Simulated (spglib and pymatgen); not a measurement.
```yaml
crystal:
  lattice:
    - [2.23551, 1.29067, 14.50555]
    - [-2.23551, 1.29067, 14.50555]
    - [0.00000, -2.58134, 14.50555]
  atoms:
    - { symbol: Bi, position: [0.28692, 0.28692, 0.28692] }
    - { symbol: Bi, position: [0.71308, 0.71308, 0.71308] }
    - { symbol: Bi, position: [0.14779, 0.14779, 0.14779] }
    - { symbol: Bi, position: [0.85221, 0.85221, 0.85221] }
    - { symbol: Te, position: [0.00000, 0.00000, 0.00000] }
    - { symbol: Te, position: [0.58136, 0.58136, 0.58136] }
    - { symbol: Te, position: [0.41864, 0.41864, 0.41864] }
```

Q: Compute the reciprocal basis b1, b2, b3 (a_i·b_j = 2π δ_ij).

A: rows in 1/Å:
```
 1.4053   0.8114   0.1444
-1.4053   0.8114   0.1444
 0.0000  -1.6227   0.1444
```

Zone volume 0.9878 Å⁻³.

Q: How many irreducible k-points remain of a Γ-centred 9×9×9 mesh, with time reversal?

A: 85 of 729.

Coordinates from mp-28229 of the Materials Project (computed, not measured). By spglib and pymatgen, symprec 0.01 Å.
